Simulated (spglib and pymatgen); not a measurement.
Space group Pnma (No. 62); a = 7.1424 Å, b = 4.4965 Å, c = 7.7506 Å, α = 90.00°, β = 90.00°, γ = 90.00°

```tsv
atom	site	symmetry	x	y	z
Ce	4c	.m.	0.4806	0.2500	0.2997
Ga	4c	.m.	0.1698	0.7500	0.4226
Pt	4c	.m.	0.2189	0.2500	0.5953
```

**Question.** Generate every atomic position in the conventional cell.

**Answer.** 12 atoms, in fractional coordinates:

| atom | x | y | z |
|---|---|---|---|
| Ce | 0.0194 | 0.7500 | 0.7997 |
| Ce | 0.4806 | 0.2500 | 0.2997 |
| Ce | 0.5194 | 0.7500 | 0.7003 |
| Ce | 0.9806 | 0.2500 | 0.2003 |
| Ga | 0.1698 | 0.7500 | 0.4226 |
| Ga | 0.3302 | 0.2500 | 0.9226 |
| Ga | 0.6698 | 0.7500 | 0.0774 |
| Ga | 0.8302 | 0.2500 | 0.5774 |
| Pt | 0.2189 | 0.2500 | 0.5953 |
| Pt | 0.2811 | 0.7500 | 0.0953 |
| Pt | 0.7189 | 0.2500 | 0.9047 |
| Pt | 0.7811 | 0.7500 | 0.4047 |

The structure is the DFT-relaxed one (GGA, GGA+U or r2SCAN) of Materials Project entry mp-1103487. Analysis: spglib and pymatgen, 0.01 Å.
